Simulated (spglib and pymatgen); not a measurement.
Film: Be3Tc, Pm-3m (No. 221), a = b = c = 3.3707 Å, α = β = γ = 90.00°.

Substrate: AlN, P6₃mc (No. 186), a = b = 3.1286 Å, c = 5.0170 Å, α = β = 90.00°, γ = 120.00°; face (110).

Problem. Find a small coincidence cell for low-index faces of Be3Tc on AlN (110), and its misfit.

Solution. Several could match; the one computed here: lattice matching after Zur and McGill, cells up to 250 Å², about 3 % in length and 1 % in angle, strain as put on the film; geometry alone, chemistry at the interface ignored.

```
film face  film meshes  substrate meshes  area (Å²)  side 1 (Å)  side 2 (Å)  angle (°)  strain 1 (%)  strain 2 (%)
---------  -----------  ----------------  ---------  ----------  ----------  ---------  ------------  ------------
(001)               17                 7      190.3        7.38       25.83       86.2          -2.0          +0.6
(110)             none                 –          –           –           –          –             –             –
(111)             none                 –          –           –           –          –             –             –
(211)                7                 7      190.3        7.38       25.83       86.2          -2.0          -0.2
```

AlN: Structure: Materials Project mp-661, relaxed with DFT.

Structure: Materials Project mp-977552, relaxed with DFT. By spglib and pymatgen, symprec 0.01 Å.
